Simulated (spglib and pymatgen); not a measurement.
SmCdIn: one structure

```xyz
6
Lattice="4.8671 0.0000 0.0000 -2.4335 4.2150 0.0000 0.0000 0.0000 7.6424" Properties=species:S:1:pos:R:3 pbc="T T T"
Sm     0.0000     0.0000     2.0081
Sm     0.0000     0.0000     5.6343
Cd     0.0000     2.8100     3.6019
Cd     2.4335     1.4050     4.0405
In     2.4335     1.4050     7.2312
In     0.0000     2.8100     0.4112
```

Question: Determine the space group and list the independent atoms.

Answer: Trigonal, point group -3m, Pearson symbol hP6; the primitive cell holds 6 atoms. Sites, in one of the equivalent choices of origin:

Space group P-3m1 (No. 164); a = 4.8671 Å, b = 4.8671 Å, c = 7.6424 Å, α = 90.00°, β = 90.00°, γ = 120.00°

```json
[
 {"atom": "Sm", "site": "2c", "symmetry": "3m.", "x": "0.0000", "y": "0.0000", "z": "0.2628"},
 {"atom": "Cd", "site": "2d", "symmetry": "3m.", "x": "0.3333", "y": "0.6667", "z": "0.4713"},
 {"atom": "In", "site": "2d", "symmetry": "3m.", "x": "0.3333", "y": "0.6667", "z": "0.0538"}
]
```

Coordinates from mp-1219107 of the Materials Project (computed, not measured). By spglib and pymatgen, symprec 0.01 Å.
